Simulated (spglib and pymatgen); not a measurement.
SmEuCuS3 structure problem

```
CELL_PARAMETERS angstrom
     10.53066     0.00000     0.00000
      0.00000     3.96491     0.00000
      0.00000     0.00000    12.80450
ATOMIC_POSITIONS crystal
  Sm 0.51699 0.25000 0.76405
  Sm 0.48301 0.75000 0.23595
  Sm 0.98301 0.75000 0.26405
  Sm 0.01699 0.25000 0.73595
  Eu 0.28459 0.25000 0.49835
  Eu 0.71541 0.75000 0.50165
  Eu 0.21541 0.75000 0.99835
  Eu 0.78459 0.25000 0.00165
  Cu 0.73365 0.25000 0.27655
  Cu 0.26635 0.75000 0.72345
  Cu 0.76635 0.75000 0.77655
  Cu 0.23365 0.25000 0.22345
  S  0.55230 0.25000 0.38432
  S  0.44770 0.75000 0.61568
  S  0.94770 0.75000 0.88432
  S  0.05230 0.25000 0.11568
  S  0.89786 0.25000 0.40030
  S  0.10214 0.75000 0.59970
  S  0.60214 0.75000 0.90030
  S  0.39786 0.25000 0.09970
  S  0.75980 0.25000 0.67077
  S  0.24020 0.75000 0.32923
  S  0.74020 0.75000 0.17077
  S  0.25980 0.25000 0.82923
```

Reduce this cell to its standard setting and name the space group.

Orthorhombic, point group mmm, Pearson symbol oP24; the primitive cell holds 24 atoms. Sites, in one of the equivalent choices of origin:

Space group Pnma (No. 62); a = 10.5307 Å, b = 3.9649 Å, c = 12.8045 Å, α = 90.00°, β = 90.00°, γ = 90.00°

| atom | site | symmetry | x | y | z |
|---|---|---|---|---|---|
| Sm | 4c | .m. | 0.0170 | 0.2500 | 0.7359 |
| Eu | 4c | .m. | 0.2846 | 0.2500 | 0.4984 |
| Cu | 4c | .m. | 0.2336 | 0.2500 | 0.2234 |
| S | 4c | .m. | 0.0523 | 0.2500 | 0.1157 |
| S | 4c | .m. | 0.3979 | 0.2500 | 0.0997 |
| S | 4c | .m. | 0.2402 | 0.7500 | 0.3292 |

The structure is the DFT-relaxed one (GGA, GGA+U or r2SCAN) of Materials Project entry mp-1190656. By spglib and pymatgen, symprec 0.01 Å.
